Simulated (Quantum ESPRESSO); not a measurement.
## Do energy and pressure agree? Two volumes of Si (R-3m, 2 atoms in the cell)

```yaml
crystal:
  lattice:
    - [0.00000, 2.70735, 2.70735]
    - [2.70735, 0.00000, 2.70735]
    - [2.70735, 2.70735, 0.00000]
  atoms:
    - { symbol: Si, position: [0.00533, 0.00533, 0.00533] }
    - { symbol: Si, position: [0.25000, 0.25000, 0.25000] }
```

Method: PBEsol, PseudoDojo standard norm-conserving (PBESOL) pseudopotentials (plane waves; Quantum ESPRESSO).

Settings: ecutwfc = 96 Ry; occupations = smearing; smearing = fd; degauss = 0.000734986 Ry; potentials = {Si: Si.upf}; K_POINTS = automatic 8 8 8 0 0 0; conv_thr = 1e-09 Ry; mixing_beta = 0.5. This cutoff ends a ladder whose last two steps agree within 1 meV/atom.

The second cell is the first with its lattice scaled by 0.98, at the same fractional positions.

The starting cell has typed, rounded lattice constants, without a prior relaxation at this level. Its lattice was rescaled by up to half a per cent. One atom was moved a little off its site on purpose.

| cell | volume (Å³/atom) | pressure (GPa) | F less the first cell's (meV/atom) |
|---|---|---|---|
| first | 19.8443 | 0.98 | 0.00 |
| second | 18.6773 | 7.66 | ? |

Q: Estimate the energy of the second cell from the pressures, and the bulk modulus between the two volumes.

A: With P = −dF/dV, the trapezoid gives ΔF ≈ −(P₁ + P₂)/2 · ΔV = −(4.320 GPa) · (-1.1670 Å³) = 31.47 meV/atom (1 eV/Å³ = 160.22 GPa). The modulus at fixed fractional positions is B = −ΔP/Δln V = 110 GPa, a mean over the interval; zero pressure lies outside it, so this is not the modulus at equilibrium. P(V) is curved, so the trapezoid lies high by about |ΔV|³·B·(1 + B′)/(12·V̄²) = 1.23 meV/atom for an assumed B′ = 4, which leaves 30.24 meV/atom. The runs gave 30.24 meV/atom, a miss of 0.00 meV/atom. Cases were kept where this miss is small, so the page shows the method and is no test of it.

Left out of this page: 15 runs of the series outside the window shown, repeating another row's setting, or not comparable.
